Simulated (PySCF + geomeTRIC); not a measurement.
Species: C3H4O, SMILES `C=CC=O` (C–C–C–O torsion 180°) (charge 0, multiplicity 1).

Problem. Give a relaxed geometry from PySCF + geomeTRIC with M06-2X/def2-TZVP.

Solution. Several could match; the one computed here: the end point of this relaxation, one of several conformers (outside a Z-matrix the atoms follow the SMILES, hydrogens last).
Z-matrix (Å, degrees):
```
C
C 1 1.3267
H 2 1.0817 1 122.32
H 1 1.0835 2 122.94 3 -0.02
H 2 1.0849 3 117.07 1 -179.99
C 1 1.4753 4 116.72 2 179.99
O 6 1.2013 1 124.09 4 -0.06
H 6 1.1083 7 121.07 1 -179.99
```
